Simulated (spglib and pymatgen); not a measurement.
Space group P2₁/c (No. 14); a = 6.1801 Å, b = 6.0401 Å, c = 7.9868 Å, α = 90.00°, β = 117.01°, γ = 90.00°

```json
[
 {"atom": "Eu", "site": "4e", "symmetry": "1", "x": "0.2010", "y": "0.3625", "z": "0.3789"},
 {"atom": "Ge", "site": "4e", "symmetry": "1", "x": "0.2347", "y": "0.6385", "z": "0.0504"},
 {"atom": "Pd", "site": "4e", "symmetry": "1", "x": "0.6073", "y": "0.3983", "z": "0.1859"}
]
```

Question: Which lines does a powder of this crystal give with Cu Kα radiation (λ = 1.54184 Å)?

Answer: Simulated powder pattern, Cu Kα, λ = 1.54184 Å (kinematic, ideal powder, no thermal factors, no anomalous dispersion; the 30 strongest lines at most, above 1 %, up to 2θ = 90°):

```json
[
 {"2θ (°)": "22.78", "I/Imax (%)": "22", "hkl": "(-1 0 2)"},
 {"2θ (°)": "27.20", "I/Imax (%)": "17", "hkl": "(-1 1 2)"},
 {"2θ (°)": "28.70", "I/Imax (%)": "20", "hkl": "(111)"},
 {"2θ (°)": "29.13", "I/Imax (%)": "37", "hkl": "(012)"},
 {"2θ (°)": "30.74", "I/Imax (%)": "11", "hkl": "(-2 0 2)"},
 {"2θ (°)": "32.20", "I/Imax (%)": "87", "hkl": "(021)"},
 {"2θ (°)": "32.52", "I/Imax (%)": "40", "hkl": "(200)"},
 {"2θ (°)": "32.62", "I/Imax (%)": "54", "hkl": "(-2 1 1)"},
 {"2θ (°)": "33.43", "I/Imax (%)": "58", "hkl": "(-1 2 1)"},
 {"2θ (°)": "34.22", "I/Imax (%)": "83", "hkl": "(-2 1 2)"},
 {"2θ (°)": "35.73", "I/Imax (%)": "49", "hkl": "(102)"},
 {"2θ (°)": "35.85", "I/Imax (%)": "30", "hkl": "(210)"},
 {"2θ (°)": "36.91", "I/Imax (%)": "89", "hkl": "(-1 1 3)"},
 {"2θ (°)": "38.79", "I/Imax (%)": "100", "hkl": "(121)"},
 {"2θ (°)": "38.81", "I/Imax (%)": "13", "hkl": "(112)"},
 {"2θ (°)": "42.94", "I/Imax (%)": "12", "hkl": "(211)"},
 {"2θ (°)": "48.48", "I/Imax (%)": "24", "hkl": "(-1 1 4)"},
 {"2θ (°)": "49.05", "I/Imax (%)": "12", "hkl": "(-2 1 4)"},
 {"2θ (°)": "49.36", "I/Imax (%)": "19", "hkl": "(-3 1 3)"},
 {"2θ (°)": "55.51", "I/Imax (%)": "18", "hkl": "(-2 3 2)"},
 {"2θ (°)": "56.39", "I/Imax (%)": "14", "hkl": "(-3 2 3)"},
 {"2θ (°)": "57.39", "I/Imax (%)": "23", "hkl": "(-1 3 3)"},
 {"2θ (°)": "57.55", "I/Imax (%)": "15", "hkl": "(123)"},
 {"2θ (°)": "59.44", "I/Imax (%)": "16", "hkl": "(311)"},
 {"2θ (°)": "60.05", "I/Imax (%)": "24", "hkl": "(-4 0 2)+(-2 1 5)"},
 {"2θ (°)": "61.40", "I/Imax (%)": "20", "hkl": "(040)"},
 {"2θ (°)": "67.01", "I/Imax (%)": "12", "hkl": "(-3 3 3)"},
 {"2θ (°)": "69.19", "I/Imax (%)": "12", "hkl": "(312)"},
 {"2θ (°)": "69.92", "I/Imax (%)": "15", "hkl": "(-3 2 5)"},
 {"2θ (°)": "70.78", "I/Imax (%)": "13", "hkl": "(-4 2 1)"}
]
```

Structure: Materials Project mp-20615, relaxed with DFT. Analysis: spglib and pymatgen, 0.01 Å.
